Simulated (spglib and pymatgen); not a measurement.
**K3ClO in Pnma**

```cif
data_Cl4K12O4
_chemical_formula_sum 'K12 Cl4 O4'
_space_group_name_H-M_alt 'Pnma'
_space_group_IT_number 62
_space_group_name_Hall '-P 2ac 2n'
_cell_length_a 7.31195
_cell_length_b 10.22991
_cell_length_c 7.16195
_cell_angle_alpha 90.000
_cell_angle_beta 90.000
_cell_angle_gamma 90.000
loop_
_space_group_symop_operation_xyz
  'x, y, z'
  '-x, -y, -z'
  '-x+1/2, -y, z+1/2'
  'x+1/2, y, -z+1/2'
  'x+1/2, -y+1/2, -z+1/2'
  '-x+1/2, y+1/2, z+1/2'
  '-x, y+1/2, -z'
  'x, -y+1/2, z'
loop_
_atom_site_label
_atom_site_type_symbol
_atom_site_symmetry_multiplicity
_atom_site_Wyckoff_symbol
_atom_site_fract_x
_atom_site_fract_y
_atom_site_fract_z
_atom_site_occupancy
K1 K 4 c 0.02336 0.25000 0.56827 1
K2 K 8 d 0.20442 0.03606 0.20378 1
Cl1 Cl 4 c 0.45451 0.25000 0.49139 1
O1 O 4 b 0.00000 0.00000 0.50000 1
```

Question: Do the factor-group analysis of the Γ-point phonons.

Answer: Point group mmm, 20 atoms in the primitive cell, 60 modes. Γ = 7Ag + 5B1g + 7B2g + 5B3g + 8Au + 10B1u + 8B2u + 10B3u. Acoustic: B1u + B2u + B3u. IR active: 9B1u + 7B2u + 9B3u. Raman active: 7Ag + 5B1g + 7B2g + 5B3g. Silent: 8Au. (Labels as in phonopy's character tables, standard setting.)

Structure: Materials Project mp-572291, relaxed with DFT. By spglib and pymatgen, symprec 0.01 Å.
